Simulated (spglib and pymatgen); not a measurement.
```
Cu9Sb(AsS6)2
1.0
   -2.67290     2.67290    16.02362
    2.67290    -2.67290    16.02362
    2.67290     2.67290   -16.02362
Cu Sb As S
9 1 2 12
Direct
  0.25000   0.75000   0.50000
  0.75000   0.25000   0.50000
  0.91450   0.41450   0.50000
  0.58550   0.08550   0.50000
  0.08550   0.58550   0.50000
  0.41450   0.91450   0.50000
  0.16730   0.16730   0.00000
  0.83270   0.83270   0.00000
  0.50000   0.50000   0.00000
  0.00000   0.00000   0.00000
  0.66730   0.66730   0.00000
  0.33270   0.33270   0.00000
  0.46050   0.95790   0.00000
  0.04210   0.04210   0.50260
  0.95790   0.46050   0.00000
  0.53950   0.53950   0.49740
  0.12330   0.62530   0.00000
  0.37470   0.37470   0.49800
  0.62530   0.12330   0.00000
  0.87670   0.87670   0.50200
  0.78230   0.30790   0.00000
  0.69210   0.69210   0.47440
  0.30790   0.78230   0.00000
  0.21770   0.21770   0.52560
```

Question: Give the reciprocal lattice vectors (with 2π) and the volume of the Brillouin zone.

Answer: rows in 1/Å:
```
0.0000  1.1753  0.1961
1.1753  0.0000  0.1961
1.1753  1.1753  0.0000
```

Zone volume 0.5417 Å⁻³.

Question: How many irreducible k-points remain of a Γ-centred 12×12×12 mesh, with time reversal?

Answer: 163 of 1728.

The structure is the DFT-relaxed one (GGA, GGA+U or r2SCAN) of Materials Project entry mp-1225890. Analysis: spglib and pymatgen, 0.01 Å.
